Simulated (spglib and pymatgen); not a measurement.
**ScFeC$_{2}$ structure problem**

The cell below is in an arbitrary setting: basis, origin, orientation and order of atoms are not standard.

```
CELL_PARAMETERS angstrom
     -1.74056     4.37275    -0.59252
      7.50984     2.49332    -3.66009
      1.28283    -2.33798    -2.03445
ATOMIC_POSITIONS crystal
  C  0.55766 0.36810 0.63093
  C  0.37068 0.05508 0.25697
  C  0.56407 0.86169 0.64375
  C  0.36427 0.56149 0.24415
  Fe 0.71417 0.21159 0.44395
  Fe 0.21417 0.21159 0.44395
  Sc 0.86582 0.55994 0.24725
  Sc 0.06252 0.86324 0.64065
```

Problem. Reduce this cell to its standard setting and name the space group.

Solution. Tetragonal, point group 4/mmm, Pearson symbol tP8; the primitive cell holds 8 atoms. Sites, in one of the equivalent choices of origin:

Space group P4/nmm, origin choice 1 (No. 129); a = 3.354 Å, b = 3.354 Å, c = 7.315 Å, α = 90.00°, β = 90.00°, γ = 90.00°

```json
[
 {"atom": "Sc", "site": "2c", "symmetry": "4mm", "x": "0.5000", "y": "0.0000", "z": "0.3484"},
 {"atom": "Fe", "site": "2a", "symmetry": "-4m2", "x": "0.0000", "y": "0.0000", "z": "0.0000"},
 {"atom": "C", "site": "2c", "symmetry": "4mm", "x": "0.0000", "y": "0.5000", "z": "0.1565"},
 {"atom": "C", "site": "2c", "symmetry": "4mm", "x": "0.0000", "y": "0.5000", "z": "0.3499"}
]
```

The structure is the DFT-relaxed one (GGA, GGA+U or r2SCAN) of Materials Project entry mp-1080113. Analysis: spglib and pymatgen, 0.01 Å.
